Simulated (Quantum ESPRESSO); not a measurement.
Field gradients of Cs2LiGaF6 from PBE PAW (JTH datasets; density from pw.x of a modified build of Quantum ESPRESSO, gradients reconstructed from it by a script), 22.5 Ha, k-mesh 4×4×5 through Γ:

```
Cs2GaLiF6
1.0
    6.36088     0.00000     0.00000
   -3.18044     5.50868     0.00000
    0.00000     0.00000     5.17960
Cs Li Ga F
2 1 1 6
Cartesian
  3.18044   1.83623   3.79028
  0.00000   3.67245   1.38932
  0.00000   0.00000   2.58980
  0.00000   0.00000   0.00000
  1.32004   0.76212   1.18763
  1.86040   4.74656   3.99197
  5.04084   0.76212   1.18763
 -1.86040   4.74656   3.99197
  3.18044   3.98443   1.18763
  0.00000   1.52425   3.99197
```
The cell comes from the Materials Project (a computed structure). It is Cs2LiGaF6 in P-3m1; whether this form has been observed was not checked. Stability against distortions was not tested.

Vzz is the sum of three terms, each taken along its main axis: the smooth valence density, the ions (nucleus and frozen core) with the augmentation charges of all other spheres, and the all-electron minus smooth density in the atom's own sphere. The split hangs on the datasets.  Cores are frozen. Against all-electron runs on small test molecules, this scheme's |Vzz| missed by −8 % on Ga, −6 to +4 % (−29 % in KF) on F. Cs had no test against all-electron runs. Spin–orbit coupling is left out, a limit on Cs.

| site | smooth valence density | ions and other spheres | own sphere | Vzz (a.u.) |
|---|---|---|---|---|
| Cs (atoms 1, 2) | 0.066 | -0.065 | ? | ? |
| Ga (atom 4) | -0.161 | 0.161 | ? | ? |
| F (atoms 5, 6, 7, 8, 9, 10) | -0.029 | 0.184 | ? | ? |

Some entries are withheld; supply them.


- Cs (atoms 1, 2), own sphere: 0.381
- Cs (atoms 1, 2), Vzz (a.u.): 0.382
- Ga (atom 4), own sphere: -0.221
- Ga (atom 4), Vzz (a.u.): -0.221
- F (atoms 5, 6, 7, 8, 9, 10), own sphere: 0.736
- F (atoms 5, 6, 7, 8, 9, 10), Vzz (a.u.): 0.892
